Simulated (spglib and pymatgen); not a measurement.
Space group C2 (No. 5); a = 8.2734 Å, b = 8.3072 Å, c = 3.8291 Å, α = γ = 90.00°, β = 91.86°

| atom | site | symmetry | x | y | z |
|---|---|---|---|---|---|
| Mn | 2a | 2 | 0.0000 | 0.0008 | 0.0000 |
| H | 4c | 1 | 0.1987 | 0.4018 | 0.7979 |
| H | 4c | 1 | 0.1798 | 0.4655 | 0.1971 |
| H | 4c | 1 | 0.3197 | 0.0950 | 0.1260 |
| N | 4c | 1 | 0.2656 | 0.9917 | 0.0326 |
| Cl | 2b | 2 | 0.5000 | 0.7170 | 0.5000 |
| Cl | 2b | 2 | 0.5000 | 0.2841 | 0.5000 |

### Question
Expand the sites to the full conventional cell.

### Answer
22 atoms, in fractional coordinates:

```
atom       x       y       z
----  ------  ------  ------
Mn    0.0000  0.0008  0.0000
Mn    0.5000  0.5008  0.0000
H     0.1987  0.4018  0.7979
H     0.3013  0.9018  0.2021
H     0.6987  0.9018  0.7979
H     0.8013  0.4018  0.2021
H     0.1798  0.4655  0.1971
H     0.3202  0.9655  0.8029
H     0.6798  0.9655  0.1971
H     0.8202  0.4655  0.8029
H     0.1803  0.5950  0.8740
H     0.3197  0.0950  0.1260
H     0.6803  0.0950  0.8740
H     0.8197  0.5950  0.1260
N     0.2344  0.4917  0.9674
N     0.2656  0.9917  0.0326
N     0.7344  0.9917  0.9674
N     0.7656  0.4917  0.0326
Cl    0.0000  0.2170  0.5000
Cl    0.5000  0.7170  0.5000
Cl    0.0000  0.7841  0.5000
Cl    0.5000  0.2841  0.5000
```

The structure is the DFT-relaxed one (GGA, GGA+U or r2SCAN) of Materials Project entry mp-1221677. By spglib and pymatgen, symprec 0.01 Å.
